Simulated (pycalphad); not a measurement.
# Phase fractions of Al-9.14Li-15.76Cu (at.%)

All values are pycalphad results on the COST 507 light-alloy database (1999) (1 atm), not direct measurements. These are 1990s assessments: newer ones move some temperatures and phases. Amounts are mole fractions of atoms.

| T (°C) | LIQUID | FCC_A1 | ALCULI_TB | ALCULI_T1 |
|---|---|---|---|---|
| 577 | 1.000 | - | - | - |
| 527 | - | 0.500 | 0.337 | 0.162 |
| 477 | - | 0.483 | 0.330 | 0.187 |
| 427 | - | 0.472 | 0.320 | 0.208 |
| 377 | - | 0.463 | 0.310 | 0.227 |
| 327 | - | 0.457 | 0.300 | 0.242 |
| 277 | - | 0.453 | 0.292 | 0.255 |
| 227 | - | 0.450 | 0.286 | 0.264 |

Database names, with the compositions (at.%) that they take in these runs: ALCULI_TB: Al 60 Cu 32 Li 8; ALCULI_T1: Al 50 Li 25 Cu 25. FCC_A1 is fcc.
